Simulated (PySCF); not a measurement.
cyanogen (C$_{2}$N$_{2}$), singlet, geometry from GFN2-xTB; DF-CAMB3LYP/aug-pcseg-1 run with PySCF.

PySCF was given this input:
```python
from pyscf import gto, scf, dft

mol = gto.Mole()
mol.atom = '''
    N    -0.00000000   -0.00000000   -1.83510915
    C    -0.00000000   -0.00000000   -0.68909940
    C     0.00000000    0.00000000    0.68909940
    N     0.00000000    0.00000000    1.83510915
'''
mol.basis = 'aug-pcseg-1'
mol.verbose = 4
mol.build()

mf = dft.RKS(mol)
mf.xc = 'camb3lyp'
mf = mf.density_fit(auxbasis='def2-universal-jkfit')
mf.kernel()
mf.analyze()
```

Predict the main parts of the log of this PySCF run.


```
PySCF version 2.14.0

[INPUT] verbose = 4
[INPUT] num. atoms = 4
[INPUT] num. electrons = 26
[INPUT] charge = 0
[INPUT] spin (= nelec alpha-beta = 2S) = 0
[INPUT] symmetry False subgroup None
[INPUT] Mole.unit = angstrom
[INPUT] Symbol           X                Y                Z      unit          X                Y                Z       unit  Magmom
[INPUT]  1 N      0.000000000000   0.000000000000  -1.835109150000 AA    0.000000000000   0.000000000000  -3.467853702183 Bohr   0.0
[INPUT]  2 C      0.000000000000   0.000000000000  -0.689099400000 AA    0.000000000000   0.000000000000  -1.302209138602 Bohr   0.0
[INPUT]  3 C      0.000000000000   0.000000000000   0.689099400000 AA    0.000000000000   0.000000000000   1.302209138602 Bohr   0.0
[INPUT]  4 N      0.000000000000   0.000000000000   1.835109150000 AA    0.000000000000   0.000000000000   3.467853702183 Bohr   0.0

nuclear repulsion = 77.284912342171
number of shells = 12
number of NR pGTOs = 136
number of NR cGTOs = 92
basis = aug-pcseg-1
ecp = {}

******** <class 'pyscf.df.df_jk.DFRKS'> ********
method = DFRKS
initial guess = minao
damping factor = 0
level_shift factor = 0
DIIS = <class 'pyscf.scf.diis.CDIIS'>
diis_start_cycle = 1
diis_space = 8
diis_damp = 0
SCF conv_tol = 1e-09
SCF conv_tol_grad = None
SCF max_cycles = 50
direct_scf = False
XC library pyscf.dft.libxc version 7.1.2
    S. Lehtola, C. Steigemann, M. J. T. Oliveira, and M. A. L. Marques,  SoftwareX 7, 1–5 (2018)
XC functionals = camb3lyp
    T. Yanai, D. P. Tew, and N. C. Handy,  Chem. Phys. Lett. 393, 51 (2004)
radial grids:
    Treutler-Ahlrichs [JCP 102, 346 (1995); DOI:10.1063/1.469408] (M4) radial grids

becke partition: Becke, JCP 88, 2547 (1988); DOI:10.1063/1.454033
pruning grids: <function nwchem_prune>
grids dens level: 3
symmetrized grids: False
atomic radii adjust function: <function treutler_atomic_radii_adjust>
small_rho_cutoff = 0
Set gradient conv threshold to 3.16228e-05
Initial guess from minao.
tot grids = 56040
******** <class 'pyscf.df.df.DF'> ********
auxbasis = def2-universal-jkfit
Create RSH-DF object <pyscf.df.df.DF object> for omega=0.33
******** <class 'pyscf.df.df.DF'> ********
auxbasis = auxmol.basis = def2-universal-jkfit
init E= -186.120935525014
  HOMO = -0.375456072144821  LUMO = -0.0880962998503656  gap/eV = 7.81946
cycle= 1 E= -185.457668691019  delta_E= 0.663  |g|= 0.563  |ddm|= 4.39
  HOMO = -0.44380529364363  LUMO = -0.0655290316905283  gap/eV = 10.29342
cycle= 2 E= -185.274376287254  delta_E= 0.183  |g|= 1.13  |ddm|= 2.06
  HOMO = -0.451666641545116  LUMO = -0.059674707208125  gap/eV = 10.66664
cycle= 3 E= -185.539001899583  delta_E= -0.265  |g|= 0.0468  |ddm|= 1.64
  HOMO = -0.441501976771702  LUMO = -0.0465932664498718  gap/eV = 10.74601
cycle= 4 E= -185.539525501452  delta_E= -0.000524  |g|= 0.013  |ddm|= 0.195
  HOMO = -0.44487777724634  LUMO = -0.0491941603651565  gap/eV = 10.76710
cycle= 5 E= -185.539566674631  delta_E= -4.12e-05  |g|= 0.00174  |ddm|= 0.0363
  HOMO = -0.444510499728839  LUMO = -0.04893567692105  gap/eV = 10.76414
cycle= 6 E= -185.539567872032  delta_E= -1.2e-06  |g|= 0.000166  |ddm|= 0.0133
  HOMO = -0.444531131291308  LUMO = -0.048961398713888  gap/eV = 10.76400
cycle= 7 E= -185.539567883945  delta_E= -1.19e-08  |g|= 1.63e-05  |ddm|= 0.00111
  HOMO = -0.444530360209377  LUMO = -0.0489581208285578  gap/eV = 10.76407
cycle= 8 E= -185.53956788404  delta_E= -9.48e-11  |g|= 3e-06  |ddm|= 8.61e-05
  HOMO = -0.444530425917973  LUMO = -0.0489581332234941  gap/eV = 10.76407
Extra cycle  E= -185.539567884041  delta_E= -1.02e-12  |g|= 3.87e-06  |ddm|= 1.82e-05
converged SCF energy = -185.539567884041
**** SCF Summaries ****
Total Energy =                        -185.539567884040821
Nuclear Repulsion Energy =              77.284912342170955
One-electron Energy =                 -402.106446174383166
Two-electron Energy =                  139.281965948171404
Two-electron Coulomb Energy =          163.687725414018786
DFT Exchange-Correlation Energy =      -24.405759465847371
HOMO-LUMO gap [eV] =                    10.764070355325904
**** MO energy ****
MO #1   energy= -14.4732698792571  occ= 2
MO #2   energy= -14.4732273880161  occ= 2
MO #3   energy= -10.3699109236769  occ= 2
MO #4   energy= -10.369370460423   occ= 2
MO #5   energy= -1.07732864057513  occ= 2
MO #6   energy= -1.05661577466067  occ= 2
MO #7   energy= -0.837087842817981 occ= 2
MO #8   energy= -0.533711136671301 occ= 2
MO #9   energy= -0.533711136671301 occ= 2
MO #10  energy= -0.511063290963448 occ= 2
MO #11  energy= -0.499313878087436 occ= 2
MO #12  energy= -0.444530425917975 occ= 2
MO #13  energy= -0.444530425917973 occ= 2
MO #14  energy= -0.0489581332234941 occ= 0
MO #15  energy= -0.0489581332234902 occ= 0
MO #16  energy= 0.0186698995831445 occ= 0
MO #17  energy= 0.0403642962507327 occ= 0
MO #18  energy= 0.0545296200512704 occ= 0
MO #19  energy= 0.0545296200512735 occ= 0
MO #20  energy= 0.0818482252842322 occ= 0
MO #21  energy= 0.0827240286148687 occ= 0
 ** Mulliken pop on meta-lowdin orthogonal AOs  **
 ** Mulliken pop  **
 ** Mulliken atomic charges  **
charge of    0N =     -0.12225
charge of    1C =      0.12225
charge of    2C =      0.12225
charge of    3N =     -0.12225
Dipole moment(X, Y, Z, Debye):  0.00000,  0.00000,  0.00000
```
